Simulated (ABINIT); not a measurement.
Planning a run of ABINIT 10.8.3 on SnSe2 (P-3m1). The input:

```
acell 3*1.0 Angstrom
rprim 
  3.810999999987 0.000000000003 0.000000000000
  -1.905499999996 3.300422813810 0.000000000000
  0.000000000000 0.000000000000 6.136000000000
ntypat 2
znucl 50 34
natom 3
typat 1 2 2
xred 
  0.000000000000 0.000000000000 0.000000000000
  0.333333333333 0.666666666667 0.249000000000
  0.666666666667 0.333333333333 0.751000000000
pp_dirpath "pseudos"
pseudos "Sn.upf, Se.upf"
ecut 48
ngkpt 3 3 2
nshiftk 1
shiftk 0 0 0
kptopt 1
chksymbreak 0
istwfk *1
occopt 1
irdwfk 1
optdriver 3
nband 217
ecuteps 6.06
inclvkb 2
awtr 1
symchi 1
indata_prefix "in"
outdata_prefix "out"
tmpdata_prefix "tmp"
```

```sh
OMP_NUM_THREADS=1 mpirun -n 8 abinit run.abi > log
```

Question: Estimate wall time and host memory on 8 MPI ranks of Arm Neoverse V2, shared host.

It took 62 s; on shared hardware allow 31 s to 2.1 min. Peak host memory was 2.7 GiB.

[Paths, hosts, dates, memory and timing lines, banners, echoed tables and standing remarks are left out of the program output.]

[Logs are printed without paths, hosts, clocks, repeated set-up lines and the standing remarks that a program may print on its own settings, such as how far it seeks lower states.]

[Runs of the session that timed out or met a known fault of the program may be left out.]

[Hosts, paths, dates, database ids (printed as entryN), source tags and the programs' standing remarks are cut or masked in the printed files.]

[G0W0 gaps are taken among the corrected bands and points alone; a level outside them can change the order at an edge.]

[Where the unnamed code stands beside ABINIT at settings called matched, ABINIT's density can come from a denser mesh and the files from another edition; pairs whose starting gaps differed by over 0.03 eV were left out, so agreement reads better than it is.]
